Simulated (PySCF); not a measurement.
Gas-phase reaction: 2 SnHCl3 = SnCl2 + 2 Cl + SnH2Cl2

Method: PySCF energies plus ideal-gas RRHO corrections (1 bar). † marks an energy on the PBE0/def2-TZVP geometry and frequencies; other levels use their own. MP2 freezes the core. Open shells (unrestricted): Cl (multiplicity 2, electronic degeneracy 6); the rest are closed-shell singlets. Spin-orbit splitting is ignored; it lowers the true energy and changes the entropy of Cl. B3LYP is the form with VWN-RPA correlation. Sn: scalar-relativistic def2 core potential, no spin-orbit coupling. SnHCl3, SnH2Cl2: computed as isolated molecules; such fragments, hydroxides, amides, oligomers or adducts are transient or little studied in the gas. MP2 isn't extrapolated to the basis-set limit; its ΔH°(298 K) is 528.1 kJ in def2-SVP and 551.9 kJ in def2-TZVPP. The harmonic model lacks anharmonicity and excited electronic states, which grow with temperature; levels with a mode under 35 cm⁻¹ are left out. Soft modes under 120 cm⁻¹ make the harmonic entropy rough for SnHCl3, SnCl2, SnH2Cl2.

```
level               ΔE electronic, kJ  ΔH°(298 K), kJ  ΔS°(298 K), J/K  ΔG°(1200 K), kJ
------------------  -----------------  --------------  ---------------  ---------------
B3LYP/def2-TZVP†                  484             479              266              165
MP2/def2-SVP†                     532             528              266              214
MP2/def2-TZVPP†                   556             552              266              237
PBE0/def2-QZVP†                   536             532              266              217
PBE0/def2-SVP†                    524             520              266              205
PBE0/def2-TZVP                    535             531              266              217
ωB97X-V/def2-TZVP†                553             549              266              235
```
ΔH° is lowest at B3LYP/def2-TZVP† and highest at MP2/def2-TZVPP†. No reference value is set beside these.
